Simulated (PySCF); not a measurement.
Gas-phase reaction: 2 BH2Cl + Cl2 = 2 BHCl2 + H2

Energies from PySCF, thermal terms from the rigid-rotor harmonic-oscillator model, ideal gas at 1 bar. † marks an energy on the PBE0/def2-TZVP geometry and frequencies; other levels use their own. MP2 freezes the core. 6-31G* has spherical d functions here. All species are closed-shell singlets. B3LYP is the form with VWN-RPA correlation. BH2Cl: computed as isolated molecules; such fragments, hydroxides, amides, oligomers or adducts are transient or little studied in the gas. MP2 isn't extrapolated to the basis-set limit; its ΔH°(298 K) is -401.0 kJ in def2-SVP and -367.6 kJ in def2-TZVPP. The harmonic model lacks anharmonicity and excited electronic states, which grow with temperature; levels with a mode under 35 cm⁻¹ are left out.

ΔH° and ΔS° at 298 K: B3LYP/6-31G* -342 kJ, -26 J/K; B3LYP/def2-TZVP† -326 kJ, -25 J/K; M06-2X/def2-TZVP† -340 kJ, -25 J/K; MP2/def2-TZVPP† -368 kJ, -25 J/K; PBE/def2-SVP -371 kJ, -26 J/K; PBE0/def2-QZVP† -338 kJ, -25 J/K.

### Question
With the heat capacities included, give log10 K (1 bar) at 500, 800, 1200, 1600, 2500 K from B3LYP/6-31G*, B3LYP/def2-TZVP†, M06-2X/def2-TZVP†, MP2/def2-TZVPP†, PBE/def2-SVP, PBE0/def2-QZVP†.

### Answer
| T (K) | B3LYP/6-31G* | B3LYP/def2-TZVP† | M06-2X/def2-TZVP† | MP2/def2-TZVPP† | PBE/def2-SVP | PBE0/def2-QZVP† |
|---|---|---|---|---|---|---|
| 500 | 34.4 | 32.8 | 34.3 | 37.2 | 37.5 | 34.1 |
| 800 | 21.2 | 20.2 | 21.1 | 22.9 | 23.1 | 21.0 |
| 1200 | 13.9 | 13.3 | 13.9 | 15.1 | 15.2 | 13.8 |
| 1600 | 10.3 | 9.8 | 10.3 | 11.2 | 11.2 | 10.2 |
| 2500 | 6.4 | 6.1 | 6.4 | 7.0 | 7.0 | 6.3 |
